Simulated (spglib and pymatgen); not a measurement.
Space group Fm-3m (No. 225); a = b = c = 8.535 Å, α = β = γ = 90.00°

| atom | site | symmetry | x | y | z |
|---|---|---|---|---|---|
| K | 8c | -43m | 0.2500 | 0.2500 | 0.2500 |
| Na | 4b | m-3m | 0.5000 | 0.5000 | 0.5000 |
| Ru | 4a | m-3m | 0.0000 | 0.0000 | 0.0000 |
| F | 24e | 4m.m | 0.0000 | 0.0000 | 0.2369 |

Task: Expand the sites to the full conventional cell.

Result: 40 atoms, in fractional coordinates:

| atom | x | y | z |
|---|---|---|---|
| K | 0.2500 | 0.2500 | 0.2500 |
| K | 0.2500 | 0.2500 | 0.7500 |
| K | 0.2500 | 0.7500 | 0.2500 |
| K | 0.2500 | 0.7500 | 0.7500 |
| K | 0.7500 | 0.2500 | 0.2500 |
| K | 0.7500 | 0.2500 | 0.7500 |
| K | 0.7500 | 0.7500 | 0.2500 |
| K | 0.7500 | 0.7500 | 0.7500 |
| Na | 0.0000 | 0.0000 | 0.5000 |
| Na | 0.0000 | 0.5000 | 0.0000 |
| Na | 0.5000 | 0.0000 | 0.0000 |
| Na | 0.5000 | 0.5000 | 0.5000 |
| Ru | 0.0000 | 0.0000 | 0.0000 |
| Ru | 0.0000 | 0.5000 | 0.5000 |
| Ru | 0.5000 | 0.0000 | 0.5000 |
| Ru | 0.5000 | 0.5000 | 0.0000 |
| F | 0.0000 | 0.0000 | 0.2369 |
| F | 0.0000 | 0.0000 | 0.7631 |
| F | 0.0000 | 0.2369 | 0.0000 |
| F | 0.0000 | 0.2631 | 0.5000 |
| F | 0.0000 | 0.5000 | 0.2631 |
| F | 0.0000 | 0.5000 | 0.7369 |
| F | 0.0000 | 0.7369 | 0.5000 |
| F | 0.0000 | 0.7631 | 0.0000 |
| F | 0.2369 | 0.0000 | 0.0000 |
| F | 0.2369 | 0.5000 | 0.5000 |
| F | 0.2631 | 0.0000 | 0.5000 |
| F | 0.2631 | 0.5000 | 0.0000 |
| F | 0.5000 | 0.0000 | 0.2631 |
| F | 0.5000 | 0.0000 | 0.7369 |
| F | 0.5000 | 0.2369 | 0.5000 |
| F | 0.5000 | 0.2631 | 0.0000 |
| F | 0.5000 | 0.5000 | 0.2369 |
| F | 0.5000 | 0.5000 | 0.7631 |
| F | 0.5000 | 0.7369 | 0.0000 |
| F | 0.5000 | 0.7631 | 0.5000 |
| F | 0.7369 | 0.0000 | 0.5000 |
| F | 0.7369 | 0.5000 | 0.0000 |
| F | 0.7631 | 0.0000 | 0.0000 |
| F | 0.7631 | 0.5000 | 0.5000 |

Structure: Materials Project mp-1111874, relaxed with DFT. Worked out with spglib and pymatgen to 0.01 Å.
